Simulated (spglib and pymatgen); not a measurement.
Space group C2/c (No. 15); a = 13.624 Å, b = 6.601 Å, c = 10.242 Å, α = 90.00°, β = 120.15°, γ = 90.00°

```csv
atom,site,symmetry,x,y,z
Mn,8f,1,0.0559,0.2671,0.4950
Mn,8f,1,0.3443,0.3956,0.1489
P,8f,1,0.1760,0.4057,0.3062
O,8f,1,0.3065,0.0811,0.0829
O,8f,1,0.2895,0.3551,0.3122
O,8f,1,0.0849,0.4634,0.1424
O,8f,1,0.1324,0.2184,0.3548
F,8f,1,0.4859,0.4033,0.1080
```

Task: List the spots of the zero-order Laue zone for the beam along [210].

Result: one of each Friedel pair, out to 0.70 1/Å (kinematic intensities, thin crystal, no double diffraction; above 0.5 % of the strongest):

```csv
hkl,g (1/Å),d (Å),I (%)
004,0.452,2.214,43
2 -4 -1,0.624,1.602,0.6
2 -4 0,0.629,1.589,55
2 -4 -2,0.639,1.565,26
2 -4 1,0.654,1.529,0.6
2 -4 -3,0.673,1.486,6.5
006,0.677,1.476,100
2 -4 2,0.697,1.435,12
```

Structure: Materials Project mp-18822, relaxed with DFT. By spglib and pymatgen, symprec 0.01 Å.
